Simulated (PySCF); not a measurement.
C₂H₅BF₂O. Atoms are numbered in the order given.

```xyz
11

C     -0.0776     2.5989     0.0000
O      0.4166     1.2873     0.0000
C     -0.6003     0.3232     0.0000
B     -0.0129    -1.1297     0.0000
F     -0.8390    -2.1667     0.0000
F      1.2797    -1.3816     0.0000
H      0.7832     3.2825     0.0000
H     -0.6976     2.8067     0.8968
H     -0.6976     2.8067    -0.8968
H     -1.2777     0.4281     0.8809
H     -1.2777     0.4281    -0.8809
```

The structure is a stationary point at r2SCAN-D4/def2-SVP. The values are those of a single conformer.

Vertical ionisation energy (IE) and electron affinity (EA) in eV. Rows of orbital energies are one-electron estimates. Where ΔSCF, EOM or ADC give a negative EA the extra electron is unbound and the value depends on the basis.

| level | IE | EA |
|---|---|---|
| −ε(HOMO), −ε(LUMO), PBE0/def2-TZVP (PySCF) | … | … |
| −ε(HOMO), −ε(LUMO), PBE/def2-TZVP (PySCF) | 6.20 | 0.81 |

Question: Fill in the missing entries. (The exact figures need the calculation; the answer reports its results.)

Answer: 
- −ε(HOMO), −ε(LUMO), PBE0/def2-TZVP (PySCF), IE: 7.82
- −ε(HOMO), −ε(LUMO), PBE0/def2-TZVP (PySCF), EA: -0.28
